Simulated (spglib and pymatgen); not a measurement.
Sb: one structure

Space group Pm-3m (No. 221); a = b = c = 3.083 Å, α = β = γ = 90.00°

```
atom  site  symmetry       x       y       z
----  ----  --------  ------  ------  ------
Sb      1a      m-3m  0.0000  0.0000  0.0000
```

Question: Which reflections appear in the electron diffraction pattern down [011]?

Answer: one of each Friedel pair, out to 0.97 1/Å (kinematic intensities, thin crystal, no double diffraction; above 0.5 % of the strongest):

```tsv
hkl	g (1/Å)	d (Å)	I (%)
100	0.324	3.083	100
0 1 -1	0.459	2.180	58
1 1 -1	0.562	1.780	40
1 -1 1	0.562	1.780	40
200	0.649	1.542	29
2 1 -1	0.794	1.259	19
2 -1 1	0.794	1.259	19
0 2 -2	0.917	1.090	14
300	0.973	1.028	12
1 2 -2	0.973	1.028	12
1 -2 2	0.973	1.028	12
```

Coordinates from mp-133 of the Materials Project (computed, not measured). By spglib and pymatgen, symprec 0.01 Å.
